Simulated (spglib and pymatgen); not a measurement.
A powder of Sm₂Mn₂Fe₁₅ is trigonal.

Simulated powder pattern, Cu Kα, λ = 1.54184 Å (kinematic, ideal powder, no thermal factors, no anomalous dispersion; the 18 strongest lines at most, above 1 %, up to 2θ = 90°):

```
2θ (°)  I/Imax (%)
------  ----------
25.34          9.4
30.28           40
31.44           13
33.13          9.5
36.77           40
38.10           30
42.72           64
43.04          100
43.90           20
43.99           32
48.35           21
62.25           17
62.39           11
62.91           12
62.99           17
70.55           14
78.22           16
80.22           15
```

Question: Index the lines and give the lattice centring and cell parameters.

Answer: Centring R, a = b = 8.467 Å, c = 12.351 Å, α = β = 90.00°, γ = 120.00°. Lines: 25.34° (0 2 -2 1), 30.28° (1 1 -2 3), 31.44° (1 0 -1 4), 33.13° (2 1 -3 1), 36.77° (3 0 -3 0), 38.10° (0 2 -2 4), 42.72° (2 2 -4 0), 43.04° (3 0 -3 3)+(0 3 -3 3), 43.90° (2 1 -3 4), 43.99° (0006), 48.35° (2 2 -4 3), 62.25° (1 4 -5 3)+(4 1 -5 3), 62.39° (2 1 -3 7), 62.91° (3 2 -5 4), 62.99° (2 2 -4 6), 70.55° (3 3 -6 3), 78.22° (6 0 -6 0), 80.22° (3 0 -3 9)+(0 3 -3 9). The structure behind the pattern has space group R-3m, hexagonal axes (No. 166); the lines alone need not fix it.

The structure is the DFT-relaxed one (GGA, GGA+U or r2SCAN) of Materials Project entry mp-1188192. Analysis: spglib and pymatgen, 0.01 Å.
